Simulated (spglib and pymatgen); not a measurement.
Space group C2/m (No. 12); a = 10.701 Å, b = 7.553 Å, c = 7.576 Å, α = γ = 90.00°, β = 134.70°

| atom | site | symmetry | x | y | z |
|---|---|---|---|---|---|
| Pr | 2a | 2/m | 0.0000 | 0.0000 | 0.0000 |
| Mn | 2c | 2/m | 0.5000 | 0.5000 | 0.5000 |
| Mn | 2d | 2/m | 0.0000 | 0.5000 | 0.5000 |
| Mn | 2b | 2/m | 0.0000 | 0.5000 | 0.0000 |
| Mn | 4e | -1 | 0.2500 | 0.2500 | 0.0000 |
| Mn | 4f | -1 | 0.2500 | 0.2500 | 0.5000 |
| O | 8j | 1 | 0.4924 | 0.1927 | 0.1663 |
| O | 4i | m | 0.3287 | 0.5000 | 0.1333 |
| O | 4i | m | 0.1777 | 0.0000 | 0.4868 |
| O | 8j | 1 | 0.3078 | 0.1748 | 0.3121 |

Task: List all atoms of the conventional cell.

Result: 40 atoms, in fractional coordinates:

```tsv
atom	x	y	z
Pr	0.0000	0.0000	0.0000
Pr	0.5000	0.5000	0.0000
Mn	0.0000	0.0000	0.5000
Mn	0.5000	0.5000	0.5000
Mn	0.0000	0.5000	0.5000
Mn	0.5000	0.0000	0.5000
Mn	0.0000	0.5000	0.0000
Mn	0.5000	0.0000	0.0000
Mn	0.2500	0.2500	0.0000
Mn	0.2500	0.7500	0.0000
Mn	0.7500	0.2500	0.0000
Mn	0.7500	0.7500	0.0000
Mn	0.2500	0.2500	0.5000
Mn	0.2500	0.7500	0.5000
Mn	0.7500	0.2500	0.5000
Mn	0.7500	0.7500	0.5000
O	0.0076	0.3073	0.8337
O	0.0076	0.6927	0.8337
O	0.4924	0.1927	0.1663
O	0.4924	0.8073	0.1663
O	0.5076	0.1927	0.8337
O	0.5076	0.8073	0.8337
O	0.9924	0.3073	0.1663
O	0.9924	0.6927	0.1663
O	0.1713	0.0000	0.8667
O	0.3287	0.5000	0.1333
O	0.6713	0.5000	0.8667
O	0.8287	0.0000	0.1333
O	0.1777	0.0000	0.4868
O	0.3223	0.5000	0.5132
O	0.6777	0.5000	0.4868
O	0.8223	0.0000	0.5132
O	0.1922	0.3252	0.6879
O	0.1922	0.6748	0.6879
O	0.3078	0.1748	0.3121
O	0.3078	0.8252	0.3121
O	0.6922	0.1748	0.6879
O	0.6922	0.8252	0.6879
O	0.8078	0.3252	0.3121
O	0.8078	0.6748	0.3121
```

The structure is the DFT-relaxed one (GGA, GGA+U or r2SCAN) of Materials Project entry mp-1188985. (spglib and pymatgen; tolerance 0.01 Å.)
